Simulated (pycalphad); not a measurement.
An equivalent pycalphad script:

```python
from pycalphad import Database, equilibrium, calculate, variables as v
import numpy as np
db = Database('COST507.tdb')
comps = ['CU', 'ZN', 'VA']
phases = ['BCC_B2', 'CUZN_GAMMA', 'FCC_A1', 'HCP_A3', 'HCP_ZN', 'LIQUID']
eq = equilibrium(db, comps, phases, {v.X('ZN'): 0.0196, v.T: np.arange(1450, 349, -50), v.P: 101325, v.N: 1}, output=['HM', 'SM'])
```

Source of the numbers: pycalphad with the COST 507 light-alloy database (1999); pressure 1 atm. No gas phase is included, though pure Zn would boil below 1177 °C. The data set is of 1999 and partly superseded. Phase fractions are per mole of atoms. Diffusion is slow at the low end, where real alloys seldom reach equilibrium.

Results at three of the temperatures:

```
T = 850.00 K, P = 101325 Pa, N = 1 mol of atoms
G = -38256 J/mol, H = 14079 J/mol, S = 61.57 J/(mol K)  (SER reference)
chemical potentials (J/mol): Cu -37028, Zn -99670
phase             fraction      x(Cu)      x(Zn)
FCC_A1              1.0000     0.9804     0.0196
```

```
T = 550.00 K, P = 101325 Pa, N = 1 mol of atoms
G = -21450 J/mol, H = 5898 J/mol, S = 49.72 J/(mol K)  (SER reference)
chemical potentials (J/mol): Cu -20464, Zn -70771
phase             fraction      x(Cu)      x(Zn)
FCC_A1              1.0000     0.9804     0.0196
```

```
T = 350.00 K, P = 101325 Pa, N = 1 mol of atoms
G = -12593 J/mol, H = 734 J/mol, S = 38.08 J/(mol K)  (SER reference)
chemical potentials (J/mol): Cu -11765, Zn -53994
phase             fraction      x(Cu)      x(Zn)
FCC_A1              1.0000     0.9804     0.0196
```

Changes of the phase set, refined by bisection:

```csv
T (°C),phases above,phases below
1077.9,LIQUID,FCC_A1 + LIQUID
1075.1,FCC_A1 + LIQUID,FCC_A1
```

FCC_A1 is fcc. In Cu-Zn the hcp model also describes the ε phase near CuZn₄.
